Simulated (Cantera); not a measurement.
A Cantera script and what it prints.

```python
import numpy as np
import cantera as ct

gas_names = """
    O2 F2
""".split()
cond_names = """
    Li(L) LiF(L) Li2O(s)
""".split()


# ... load() reads the species with a 1 bar reference pressure and builds the phases ...
species = {s.name: s for s in load("nasa_gas.yaml", gas_names) + load("nasa_condensed.yaml", cond_names)}
T = 1450
g = {n: (s.thermo.h(T) - T * s.thermo.s(T)) / (ct.gas_constant * T * np.log(10)) for n, s in species.items()}
valid = cond_names  # the entries whose range holds T


def stable(la, lb):
    # potentials (over RT ln 10) of the two non-metals from log10 p(O2) and log10 p(F2) in bar
    mu = {}
    mu["O"] = (g["O2"] + la) / 2
    mu["F"] = (g["F2"] + lb) / 2
    cost = {}
    for n in valid:
        c = species[n].composition
        cost[n] = (g[n] - sum(c.get(e, 0) * m for e, m in mu.items())) / c["Li"]
    return min(cost, key=cost.get)


results = []
for lb in [1, -1.9, -4.8, -7.7, -10.6, -13.4, -16.3, -19.2, -22.1, -25]:
    row = [stable(la, lb) for la in [-17, -16.1, -15.1, -14.2, -13.2, -12.3, -11.3, -10.4, -9.4, -8.5, -7.6, -6.6, -5.7, -4.7, -3.8, -2.8, -1.9, -0.9, 0]]
    results.append(row)
    print(f"{lb:6.1f}  " + " ".join(f"{valid.index(n):x}" for n in row))
print("key: " + ", ".join(f"{i:x} {n}" for i, n in enumerate(valid)))
```

Result:

```
   1.0  1 1 1 1 1 1 1 1 1 1 1 1 1 1 1 1 1 1 1
  -1.9  1 1 1 1 1 1 1 1 1 1 1 1 1 1 1 1 1 1 1
  -4.8  1 1 1 1 1 1 1 1 1 1 1 1 1 1 1 1 1 1 1
  -7.7  1 1 1 1 1 1 1 1 1 1 1 1 1 1 1 1 1 1 1
 -10.6  1 1 1 1 1 1 1 1 1 1 1 1 1 1 1 1 1 1 1
 -13.4  1 1 1 1 1 1 1 1 1 1 1 1 1 1 1 1 1 1 1
 -16.3  1 1 1 1 1 1 1 1 1 1 1 1 1 1 1 1 1 1 1
 -19.2  1 1 1 1 1 1 1 1 1 1 1 1 1 1 1 1 1 1 1
 -22.1  1 1 1 1 1 1 1 1 1 1 1 1 1 1 1 2 2 2 2
 -25.0  1 1 1 1 1 1 1 1 1 2 2 2 2 2 2 2 2 2 2
key: 0 Li(L), 1 LiF(L), 2 Li2O(s)
```

Source: NASA polynomial tables (part measured, part estimated), evaluated in Cantera. Not in the tables: the peroxide.
